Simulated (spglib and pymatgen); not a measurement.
# Ca₂AlZn₁₆ structure problem

Space group R3m, hexagonal axes (No. 160); a = b = 8.955 Å, c = 13.080 Å, α = β = 90.00°, γ = 120.00°

| atom | site | symmetry | x | y | z |
|---|---|---|---|---|---|
| Ca | 3a | 3m | 0.0000 | 0.0000 | 0.6620 |
| Ca | 3a | 3m | 0.0000 | 0.0000 | 0.3392 |
| Al | 3a | 3m | 0.0000 | 0.0000 | 0.0962 |
| Zn | 9b | .m | 0.1697 | 0.3395 | 0.1794 |
| Zn | 9b | .m | 0.0063 | 0.5032 | 0.1547 |
| Zn | 18c | 1 | 0.2966 | 0.2966 | 0.0000 |
| Zn | 9b | .m | 0.3345 | 0.1672 | 0.1668 |
| Zn | 3a | 3m | 0.0000 | 0.0000 | 0.8996 |

Problem. List the strongest reflections for Cu Kα radiation (λ = 1.54184 Å).

Solution. Simulated powder pattern, Cu Kα, λ = 1.54184 Å (kinematic, ideal powder, no thermal factors, no anomalous dispersion; the 30 strongest lines at most, above 1 %, up to 2θ = 90°):

| 2θ (°) | d (Å) | I/Imax (%) | hkl |
|---|---|---|---|
| 13.27 | 6.671 | 12 | (1 0 -1 1) |
| 19.83 | 4.477 | 40 | (1 1 -2 0) |
| 20.37 | 4.360 | 5.6 | (0003) |
| 33.50 | 2.675 | 4.6 | (1 2 -3 2) |
| 34.70 | 2.585 | 21 | (3 0 -3 0) |
| 35.93 | 2.500 | 19 | (0 2 -2 4) |
| 40.29 | 2.239 | 51 | (2 2 -4 0) |
| 40.57 | 2.224 | 96 | (0 3 -3 3)+(3 0 -3 3) |
| 41.37 | 2.183 | 6.1 | (2 1 -3 4) |
| 41.42 | 2.180 | 40 | (0006) |
| 41.65 | 2.169 | 16 | (2 0 -2 5) |
| 42.60 | 2.122 | 4.5 | (1 3 -4 1) |
| 45.55 | 1.992 | 100 | (2 2 -4 3) |
| 46.32 | 1.960 | 27 | (1 1 -2 6) |
| 47.40 | 1.918 | 7.8 | (4 0 -4 1) |
| 49.01 | 1.859 | 6.8 | (0 4 -4 2) |
| 59.15 | 1.562 | 13 | (2 2 -4 6) |
| 63.21 | 1.471 | 4.5 | (2 3 -5 5) |
| 66.18 | 1.412 | 13 | (3 3 -6 3) |
| 70.44 | 1.337 | 9.5 | (4 1 -5 6)+(1 4 -5 6) |
| 73.23 | 1.293 | 20 | (6 0 -6 0) |
| 73.50 | 1.289 | 3.8 | (3 2 -5 7) |
| 74.16 | 1.279 | 3.8 | (4 2 -6 5) |
| 74.82 | 1.269 | 4.9 | (4 3 -7 1) |
| 74.97 | 1.267 | 17 | (0 3 -3 9)+(3 0 -3 9) |
| 76.16 | 1.250 | 4.6 | (0 4 -4 8) |
| 76.94 | 1.239 | 4.8 | (0 6 -6 3)+(6 0 -6 3) |
| 78.46 | 1.219 | 10 | (2 2 -4 9) |
| 87.06 | 1.119 | 8.1 | (4 4 -8 0) |
| 87.80 | 1.112 | 14 | (0 6 -6 6)+(6 0 -6 6) |

Structure: Materials Project mp-1227383, relaxed with DFT. (spglib and pymatgen; tolerance 0.01 Å.)
